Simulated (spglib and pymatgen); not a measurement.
Space group R-3, hexagonal axes (No. 148); a = 9.3193 Å, b = 9.3193 Å, c = 11.7315 Å, α = 90.00°, β = 90.00°, γ = 120.00°

```tsv
atom	site	symmetry	x	y	z
K	3a	-3.	0.0000	0.0000	0.0000
Mo	18f	1	0.0096	0.1724	0.3995
S	6c	3.	0.0000	0.0000	0.2450
S	18f	1	0.0201	0.3730	0.2479
```

Q: List all atoms of the conventional cell.

A: 45 atoms, in fractional coordinates:

```csv
atom,x,y,z
K,0.0000,0.0000,0.0000
K,0.3333,0.6667,0.6667
K,0.6667,0.3333,0.3333
Mo,0.0096,0.1724,0.3995
Mo,0.1609,0.5039,0.0662
Mo,0.1628,0.9904,0.3995
Mo,0.1705,0.6763,0.2672
Mo,0.1724,0.1628,0.6005
Mo,0.3237,0.4943,0.2672
Mo,0.3429,0.8391,0.0662
Mo,0.4943,0.1705,0.7328
Mo,0.4961,0.6571,0.0662
Mo,0.5039,0.3429,0.9338
Mo,0.5057,0.8295,0.2672
Mo,0.6571,0.1609,0.9338
Mo,0.6763,0.5057,0.7328
Mo,0.8276,0.8372,0.3995
Mo,0.8295,0.3237,0.7328
Mo,0.8372,0.0096,0.6005
Mo,0.8391,0.4961,0.9338
Mo,0.9904,0.8276,0.6005
S,0.0000,0.0000,0.2450
S,0.0000,0.0000,0.7550
S,0.3333,0.6667,0.4217
S,0.3333,0.6667,0.9117
S,0.6667,0.3333,0.0883
S,0.6667,0.3333,0.5783
S,0.0196,0.3132,0.5812
S,0.0201,0.3730,0.2479
S,0.0397,0.6862,0.0854
S,0.2937,0.9804,0.5812
S,0.3132,0.2937,0.4188
S,0.3138,0.3534,0.0854
S,0.3529,0.9799,0.2479
S,0.3534,0.0397,0.9146
S,0.3730,0.3529,0.7521
S,0.6270,0.6471,0.2479
S,0.6466,0.9603,0.0854
S,0.6471,0.0201,0.7521
S,0.6862,0.6466,0.9146
S,0.6868,0.7063,0.5812
S,0.7063,0.0196,0.4188
S,0.9603,0.3138,0.9146
S,0.9799,0.6270,0.7521
S,0.9804,0.6868,0.4188
```

The structure is the DFT-relaxed one (GGA, GGA+U or r2SCAN) of Materials Project entry mp-1103534. Worked out with spglib and pymatgen to 0.01 Å.
